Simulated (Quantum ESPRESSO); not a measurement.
```
CELL_PARAMETERS angstrom
      0.00000     5.08561     5.08561
      5.08561     0.00000     5.08561
      5.08561     5.08561     0.00000
ATOMIC_POSITIONS crystal
  K  0.75000 0.75000 0.75000
  K  0.25000 0.25000 0.25000
  Na 0.50000 0.50000 0.50000
  Al 0.00000 0.00000 0.00000
  Cl 0.76968 0.23032 0.23032
  Cl 0.23032 0.76968 0.76968
  Cl 0.23032 0.76968 0.23032
  Cl 0.76968 0.23032 0.76968
  Cl 0.23032 0.23032 0.76968
  Cl 0.76968 0.76968 0.23032
```
The geometry is a computed Materials Project entry, not a measured one. It is K2NaAlCl6 in Fm-3m; whether this form has been observed was not checked. Stability against distortions was not tested.

A lattice sum over point charges, one formal value an element (K +1, Na +1, Al +3, Cl -1), with no Sternheimer factor, costs far less than a self-consistent run. Taken along the main axis of each site's self-consistent tensor, it gives:

| site | V along that axis, point charges (a.u.) |
|---|---|
| Cl (atoms 5, 6, 7, 8, 9, 10) | 0.059 |

**Question.** How do the values of the PAW reconstruction of the field gradient on a scalar-relativistic PBE ground state (a modified build of Quantum ESPRESSO, JTH datasets) compare?

**Answer.** 
| site | Vzz, PAW (a.u.) | PAW over point charges |
|---|---|---|
| Cl | 1.142 | 19 |
  Cores are frozen. Against all-electron runs on small test molecules, this scheme's |Vzz| missed by −3 to −9 % on Cl.
